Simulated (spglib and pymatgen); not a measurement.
```cif
data_B2Ni8Tm2
_chemical_formula_sum 'Tm2 Ni8 B2'
_space_group_name_H-M_alt 'P6/mmm'
_space_group_IT_number 191
_space_group_name_Hall '-P 6 2'
_cell_length_a 4.89652
_cell_length_b 4.89652
_cell_length_c 6.86406
_cell_angle_alpha 90.000
_cell_angle_beta 90.000
_cell_angle_gamma 120.000
loop_
_atom_site_label
_atom_site_type_symbol
_atom_site_symmetry_multiplicity
_atom_site_Wyckoff_symbol
_atom_site_fract_x
_atom_site_fract_y
_atom_site_fract_z
_atom_site_occupancy
Tm1 Tm 1 b 0.00000 0.00000 0.50000 1
Tm2 Tm 1 a 0.00000 0.00000 0.00000 1
Ni1 Ni 6 i 0.50000 0.50000 0.29100 1
Ni2 Ni 2 c 0.33333 0.66667 0.00000 1
B1 B 2 d 0.33333 0.66667 0.50000 1
```

Q: List the strongest reflections for Cu Kα radiation (λ = 1.54184 Å).

A: Simulated powder pattern, Cu Kα, λ = 1.54184 Å (kinematic, ideal powder, no thermal factors, no anomalous dispersion; the 30 strongest lines at most, above 1 %, up to 2θ = 90°):

```csv
2θ (°),I/Imax (%),hkl
20.95,17,(1 0 -1 0)
25.96,4.4,(0002)
33.59,95,(1 0 -1 2)
36.71,33,(1 1 -2 0)
39.06,9.3,(1 1 -2 1)
39.38,10,(0003)
42.64,73,(2 0 -2 0)
44.74,7.1,(2 0 -2 1)
45.02,6.2,(1 0 -1 3)
45.51,100,(1 1 -2 2)
53.39,13,(0004)
57.50,3.2,(2 1 -3 0)
57.98,6.1,(1 0 -1 4)
59.43,5.3,(2 0 -2 3)
64.13,30,(2 1 -3 2)
66.10,5.9,(3 0 -3 0)
66.54,16,(1 1 -2 4)
67.68,1.7,(3 0 -3 1)
70.61,16,(2 0 -2 4)
71.93,2.7,(2 1 -3 3)
72.29,24,(3 0 -3 2)
78.07,20,(2 2 -4 0)
80.15,2.6,(1 1 -2 5)
82.32,4.9,(2 1 -3 4)
83.92,1.4,(2 2 -4 2)
83.98,7.3,(2 0 -2 5)
84.73,1.7,(0006)
87.72,13,(3 1 -4 2)
88.53,3.5,(1 0 -1 6)
89.92,7.3,(3 0 -3 4)
```

Coordinates from mp-10129 of the Materials Project (computed, not measured). By spglib and pymatgen, symprec 0.01 Å.
